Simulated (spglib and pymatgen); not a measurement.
**Cs$_{6}$Fe$_{2}$O$_{5}$: a form to analyse**

An unreduced description of a crystal follows.

```
Cs6Fe2O5
1.0
    6.20428    -2.83801    -3.16148
   -6.48362    -7.02077     4.60162
   -4.31224     4.51362    -3.57201
Cs Fe O
6 2 5
Direct
  0.11696   0.32797   0.33371
  0.44714   0.51746   0.10280
  0.19615   0.69483   0.70057
  0.86754   0.51746   0.94360
  0.91248   0.01987   0.53603
  0.40206   0.01987   0.51519
  0.53517   0.21051   0.21625
  0.78742   0.84554   0.85128
  0.59328   0.28970   0.03620
  0.72441   0.74431   0.00875
  0.46571   0.74431   0.49135
  0.16646   0.07509   0.08083
  0.85252   0.28970   0.55468
```

**Question.** Determine the space group and list the independent atoms.

**Answer.** Monoclinic, point group m, Pearson symbol mS26; the primitive cell holds 13 atoms. Sites, in one of the equivalent choices of origin:

Space group Cm (No. 8); a = 7.5195 Å, b = 12.2624 Å, c = 7.3619 Å, α = 90.00°, β = 96.82°, γ = 90.00°

```csv
atom,site,symmetry,x,y,z
Cs,2a,m,0.4890,0.5000,0.6399
Cs,2a,m,0.2013,0.5000,0.0067
Cs,4b,1,0.3529,0.2448,0.3148
Cs,4b,1,0.3504,0.2102,0.8173
Fe,2a,m,0.1657,0.0000,0.1242
Fe,2a,m,0.0484,0.5000,0.4892
O,2a,m,0.3990,0.0000,0.2596
O,4b,1,0.1396,0.3706,0.5904
O,4b,1,0.0571,0.1296,0.0450
```

Structure: Materials Project mp-1105876, relaxed with DFT. Worked out with spglib and pymatgen to 0.01 Å.
